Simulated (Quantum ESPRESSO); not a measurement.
**Habitual settings against a tight run: AlN (P6_3/mmc, 4 atoms in the cell)**

Self-consistent single point.

```xyz
4
Lattice="3.2717 0.0000 0.0000 -1.6359 2.8334 0.0000 0.0000 0.0000 4.1365" Properties=species:S:1:pos:R:3 pbc="T T T"
Al     0.0000     1.8889     3.1024
Al     1.6359     0.9445     1.0341
N      0.0000     1.8889     1.0341
N      1.6359     0.9445     3.1024
```

Method of the run: LDA (PZ), PSlibrary PAW (LDA) pseudopotentials (plane waves; Quantum ESPRESSO).

Base settings: ecutwfc = 50 Ry; ecutrho = 350 Ry; occupations = smearing; smearing = gauss; degauss = 0.0036749 Ry; potentials = {Al: Al.pz-n-kjpaw_psl.1.0.0.UPF, N: N.pz-n-kjpaw_psl.1.0.0.UPF}; K_POINTS = automatic 12 12 8 0 0 0; conv_thr = 1e-11 Ry.

Tight run (finer mesh or higher cutoff; not a proven limit): ecutwfc: 50 Ry → 70 Ry; ecutrho: 350 Ry → 490 Ry; conv_thr: 1e-11 Ry → 7.3e-11 Ry; K_POINTS: automatic 12 12 8 0 0 0 → automatic 17 17 11 0 0 0. It gave top of the valence band (on the code's own zero) 9.13 eV; gap on the k-point mesh 3.55 eV; pressure -0.68 GPa.

Quick runs, as changes from the base:
- A: the base itself
- B: ecutwfc: 50 Ry → 30 Ry; ecutrho: 350 Ry → 210 Ry; smearing: gauss → cold; degauss: 0.0036749 Ry → 0.0099958 Ry; K_POINTS: automatic 12 12 8 0 0 0 → automatic 3 3 3 1 1 1
- C: ecutwfc: 50 Ry → 35 Ry; ecutrho: 350 Ry → 245 Ry; smearing: gauss → cold; degauss: 0.0036749 Ry → 0.019992 Ry; K_POINTS: automatic 12 12 8 0 0 0 → automatic 8 8 8 0 0 0
- D: degauss: 0.0036749 Ry → 0.0147 Ry; conv_thr: 1e-11 Ry → 7.3e-06 Ry; K_POINTS: automatic 12 12 8 0 0 0 → automatic 4 4 4 0 0 0
- E: ecutwfc: 50 Ry → 25 Ry; ecutrho: 350 Ry → 175 Ry; smearing: gauss → cold; degauss: 0.0036749 Ry → 0.019992 Ry; K_POINTS: automatic 12 12 8 0 0 0 → automatic 8 8 8 0 0 0

Gaps are read on each run's own mesh, which may miss the band edges.

The count of work is k-points × plane waves × bands × iterations; it is no time. 

The starting cell comes from a database of computed structures (which also holds hypothetical and non-ambient phases and stackings), without a prior relaxation at this level. Its lattice was rescaled by a random factor within 2.5 % of one.

```
run  energy less tight (meV/atom)  pressure less tight (GPa)  gap on the mesh less tight (eV)  count of work / tight
---  ----------------------------  -------------------------  -------------------------------  ---------------------
A                             4.3                       0.16                           -0.001                   0.29
B                           161.1                     -12.89                            1.268                  0.012
C                            48.0                      -4.82                           -0.016                  0.089
D                             6.3                      -0.18                           -0.006                  0.021
E                           543.1                     -31.03                           -0.227                  0.059
```

Among the runs at the tight run's level, the energy misses run from 4.3 to 543.1 meV/atom.

Left out of this page: 1 run of the series outside the window shown, repeating another row's setting, or not comparable.
